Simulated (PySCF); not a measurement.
Gas-phase reaction: H2 + 3 GaF ⇌ 2 GaH + GaF3

Method: PySCF energies plus ideal-gas RRHO corrections (1 bar). † marks an energy on the PBE0/def2-TZVP geometry and frequencies; other levels use their own. All species are closed-shell singlets. Ga: all electrons, no relativistic terms. GaH: computed as isolated molecules; such fragments, hydroxides, amides, oligomers or adducts are transient or little studied in the gas.

r2SCAN/def2-TZVP† gives ΔH°(298 K) = 236 kJ.

Question: What do BLYP/def2-TZVP†, PBE0/def2-TZVP, LDA/def2-TZVP† give?

Answer: BLYP/def2-TZVP†: 292 kJ; PBE0/def2-TZVP: 233 kJ; LDA/def2-TZVP†: 242 kJ. For scale, ΔH°(298 K) is 236 kJ at this level, 245 kJ at ωB97M-V/def2-TZVP†, and runs from 188 to 492 kJ over the 20 levels computed.
